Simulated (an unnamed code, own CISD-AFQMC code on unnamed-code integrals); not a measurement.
C2H4, SMILES `[CH]C` (excited singlet) (charge 0, multiplicity 1). This singlet is an excited state, 0.19 eV above the relaxed triplet at the level frozen-core CCSD(T)/cc-pVTZ // B3LYP-D3(BJ)/def2-TZVP (unnamed code).

Z-matrix (Å, degrees):
```
C
H 1 1.0908
H 1 1.0972 2 112.38
H 1 1.1234 2 105.62 3 -114.95
C 1 1.4504 2 116.04 4 -100.00
H 5 1.1076 1 106.53 2 -166.91
```
Charge 0, multiplicity 1.

Frozen-core correlation energies in cc-pVDZ at a geometry from B3LYP-D3(BJ)/def2-TZVP, on an HF energy of -77.93204 Ha (<S^2> = 0.00, restricted and unstable towards unrestricted orbitals). Wave-function levels are from the unnamed code, the walk from an own CISD-AFQMC code on the unnamed code integrals (time step 0.005/Ha, trial state from CCSD amplitudes, largest double 0.10).

```
level     correlation energy (mHa)
--------  ------------------------
MP2                         -255.9
CCSD                        -294.1
CCSD(T)                     -302.4
CCSDT(Q)                    -303.8
```

What correlation energy does phaseless AFQMC give, and where does it lie among these levels?

-304.0 ± 0.4 mHa (one standard error). AFQMC minus each level: MP2 -48.0 mHa, CCSD -9.8 mHa, CCSD(T) -1.6 mHa, CCSDT(Q) -0.2 mHa.
